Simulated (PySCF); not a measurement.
Gas-phase reaction: WO2(OH)2 + 3 F2 = WF5OH + HF + O3

Energies from PySCF, thermal terms from the rigid-rotor harmonic-oscillator model, ideal gas at 1 bar. † marks an energy on the PBE0/def2-TZVP geometry and frequencies; other levels use their own. All species are closed-shell singlets. W: scalar-relativistic def2 core potential, no spin-orbit coupling. WF5OH: computed as isolated molecules; such fragments, hydroxides, amides, oligomers or adducts are transient or little studied in the gas. Strong static correlation: O3.

PBE/def2-SVP gives ΔH°(298 K) = -970 kJ.

Problem. What do ωB97M-V/def2-TZVP†, M06-2X/def2-TZVP†, HF/def2-TZVP† give?

Solution. ωB97M-V/def2-TZVP†: -924 kJ; M06-2X/def2-TZVP†: -907 kJ; HF/def2-TZVP†: -899 kJ. For scale, ΔH°(298 K) is -970 kJ at this level, -924 kJ at ωB97M-V/def2-TZVP†, and runs from -1373 to -899 kJ over the 17 levels computed († marks an energy on the PBE0/def2-TZVP geometry).
